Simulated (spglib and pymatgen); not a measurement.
Space group P2₁/c (No. 14); a = 9.1674 Å, b = 5.5525 Å, c = 12.2922 Å, α = 90.00°, β = 118.52°, γ = 90.00°

```csv
atom,site,symmetry,x,y,z
Pr,4e,1,0.1890,0.7383,0.2638
Pt,4e,1,0.2730,0.2444,0.0422
F,4e,1,0.2899,0.0707,0.4141
F,4e,1,0.7192,0.0549,0.0377
F,4e,1,0.5139,0.2366,0.1374
F,4e,1,0.0316,0.2589,0.4508
F,4e,1,0.2723,0.5390,0.1274
F,4e,1,0.2609,0.0642,0.1732
F,4e,1,0.0387,0.3886,0.2294
```

Problem. List the spots of the zero-order Laue zone for the beam along [100].

Solution. one of each Friedel pair, out to 0.50 1/Å (kinematic intensities, thin crystal, no double diffraction; above 0.5 % of the strongest):

| hkl | g (1/Å) | d (Å) | I (%) |
|---|---|---|---|
| 002 | 0.185 | 5.400 | 4.0 |
| 012 | 0.258 | 3.871 | 26 |
| 0 1 -2 | 0.258 | 3.871 | 26 |
| 013 | 0.331 | 3.021 | 0.9 |
| 0 1 -3 | 0.331 | 3.021 | 0.9 |
| 020 | 0.360 | 2.776 | 100 |
| 004 | 0.370 | 2.700 | 46 |
| 021 | 0.372 | 2.689 | 2.6 |
| 0 2 -1 | 0.372 | 2.689 | 2.6 |
| 014 | 0.412 | 2.428 | 0.6 |
| 0 1 -4 | 0.412 | 2.428 | 0.6 |
| 023 | 0.455 | 2.199 | 3.5 |
| 0 2 -3 | 0.455 | 2.199 | 3.5 |
| 015 | 0.497 | 2.013 | 3.8 |
| 0 1 -5 | 0.497 | 2.013 | 3.8 |

Coordinates from mp-17446 of the Materials Project (computed, not measured). By spglib and pymatgen, symprec 0.01 Å.
